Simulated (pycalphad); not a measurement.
Computed with pycalphad from the COST 507 light-alloy database (1999), at 1 atm. These are 1990s assessments: newer ones move some temperatures and phases. Phase fractions are per mole of atoms.

Problem. Give the equilibrium state of Al-86.7Sn (at.%) at 450 K.

Solution. BCT_A5, fraction 0.871, with 99.50 Sn at.%; FCC_A1, fraction 0.129, with <0.01 Sn at.%.

Problem. Give the equilibrium state of Al-86.7Sn (at.%) at 600 K.

Solution. 
```
T = 600.00 K, P = 101325 Pa, N = 1 mol of atoms
G = -33565 J/mol, H = 16046 J/mol, S = 82.69 J/(mol K)  (SER reference)
chemical potentials (J/mol): Al -19991, Sn -35647
phase             fraction      x(Al)      x(Sn)
LIQUID              0.9214     0.0590     0.9410
FCC_A1              0.0786     0.9998   0.000209
```

FCC_A1 is fcc; BCT_A5 is bct (Sn).
